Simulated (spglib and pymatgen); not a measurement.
Space group Immm (No. 71); a = 4.090 Å, b = 5.664 Å, c = 8.764 Å, α = β = γ = 90.00°

| atom | site | symmetry | x | y | z |
|---|---|---|---|---|---|
| Y | 4j | mm2 | 0.0000 | 0.5000 | 0.2103 |
| Al | 2a | mmm | 0.0000 | 0.0000 | 0.0000 |
| Si | 4h | m2m | 0.0000 | 0.2104 | 0.5000 |

Task: List the strongest reflections for Mo Kα radiation (λ = 0.71073 Å).

Result: Simulated powder pattern, Mo Kα, λ = 0.71073 Å (kinematic, ideal powder, no thermal factors, no anomalous dispersion; the 30 strongest lines at most, above 1 %, up to 2θ = 45°):

```csv
2θ (°),d (Å),I/Imax (%),hkl
9.30,4.382,10,(002)
12.30,3.316,43,(110)
14.42,2.832,18,(020)
15.45,2.644,100,(112)
15.73,2.596,22,(013)
17.18,2.379,31,(022)
17.19,2.377,22,(103)
18.17,2.250,24,(121)
18.67,2.191,12,(004)
20.01,2.045,22,(200)
23.93,1.714,14,(130)
24.51,1.674,8.8,(015)
24.75,1.658,8.5,(220)
25.49,1.611,6.3,(105)
25.56,1.607,11,(213)
25.72,1.596,13,(132)
25.90,1.586,11,(033)
26.50,1.551,18,(222)
27.50,1.495,8.1,(204)
29.07,1.416,5.9,(040)
29.40,1.400,25,(125)
31.84,1.296,7.9,(215)
32.53,1.269,12,(312)
32.95,1.253,10.0,(233)
33.97,1.217,7.9,(143)+(321)
35.54,1.164,6.3,(240)
39.20,1.059,9.1,(152)
39.59,1.049,5.6,(217)
41.37,1.006,8.1,(325)
44.96,0.929,5.8,(237)
```

Structure: Materials Project mp-10527, relaxed with DFT. Worked out with spglib and pymatgen to 0.01 Å.
